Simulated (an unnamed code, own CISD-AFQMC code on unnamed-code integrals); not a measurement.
CHN, SMILES `[C-]#[NH+]` (charge 0, multiplicity 1).

Cartesian coordinates (Å):
```xyz
3

C      1.0484    -0.4248     0.0000
N     -0.0526    -0.0470     0.0000
H     -0.9958     0.2767     0.0000
```
Charge 0, multiplicity 1.

Frozen-core energies in cc-pVDZ from the unnamed code at a geometry from B3LYP-D3(BJ)/def2-TZVP; the HF reference has <S^2> = 0.00 and the T1 diagnostic is 0.017.

```
level                                                                             energy (Ha)  difference from CCSDTQ (mHa)
--------------------------------------------------------------------------------  -----------  ----------------------------
HF                                                                                  -92.86622                        297.80
MP2                                                                                 -93.13710                         26.93
CCSD                                                                                -93.15142                         12.61
CCSD(T)                                                                             -93.16269                          1.34
CCSDT                                                                               -93.16317                          0.85
CCSDT(Q)                                                                            -93.16413                         -0.10
phaseless AFQMC, CISD trial (own CISD-AFQMC code on the unnamed code integrals; ±0.40 mHa)    -93.16394                          0.08
CCSDTQ                                                                              -93.16402                          0.00
```
